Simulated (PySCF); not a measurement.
Gas-phase reaction: CS2 + 3 O = COS + SO2

Method: PySCF energies (xtb for GFN2) plus ideal-gas RRHO corrections (1 bar). The comparison is the NASA 1993 polynomial table, which mixes measured and estimated data. † marks an energy on the PBE0/def2-TZVP geometry and frequencies; other levels use their own. MP2 and CCSD(T) freeze the core. Open shells (unrestricted): O (multiplicity 3, electronic degeneracy 9); the rest are closed-shell singlets. GFN2 has no spin-polarisation term. Spin-orbit splitting is ignored; it lowers the true energy and changes the entropy of O. B3LYP is the form with VWN-RPA correlation. MP2 isn't extrapolated to the basis-set limit; its ΔH°(298 K) is -1165.0 kJ in def2-SVP and -1338.5 kJ in def2-TZVPP. CCSD(T) isn't extrapolated to the basis-set limit; its ΔH°(298 K) is -1060.4 kJ in def2-SVP and -1222.7 kJ in def2-TZVPP. The harmonic model lacks anharmonicity and excited electronic states, which grow with temperature; levels with a mode under 35 cm⁻¹ are left out. Warning, large T1 diagnostic: SO2 (CCSD(T)/def2-TZVPP†).

```json
[
 {"level": "table", "ΔH°(298 K), kJ": "-1299.7", "minus table": "-", "ΔG°(1800 K), kJ": "-832.6"},
 {"level": "B3LYP/def2-TZVP†", "ΔH°(298 K), kJ": "-1261.0", "minus table": "38.7", "ΔG°(1800 K), kJ": "-792.0"},
 {"level": "CCSD(T)/def2-TZVPP†", "ΔH°(298 K), kJ": "-1222.7", "minus table": "77.0", "ΔG°(1800 K), kJ": "-753.8"},
 {"level": "GFN2-xTB", "ΔH°(298 K), kJ": "-2366.8", "minus table": "-1067.1", "ΔG°(1800 K), kJ": "-1897.4"},
 {"level": "HF/def2-TZVP†", "ΔH°(298 K), kJ": "-607.2", "minus table": "692.5", "ΔG°(1800 K), kJ": "-138.3"},
 {"level": "MP2/def2-TZVPP†", "ΔH°(298 K), kJ": "-1338.5", "minus table": "-38.8", "ΔG°(1800 K), kJ": "-869.5"},
 {"level": "r2SCAN/def2-TZVP†", "ΔH°(298 K), kJ": "-1295.4", "minus table": "4.3", "ΔG°(1800 K), kJ": "-826.4"},
 {"level": "LDA/def2-TZVP†", "ΔH°(298 K), kJ": "-1649.6", "minus table": "-349.9", "ΔG°(1800 K), kJ": "-1180.7"}
]
```
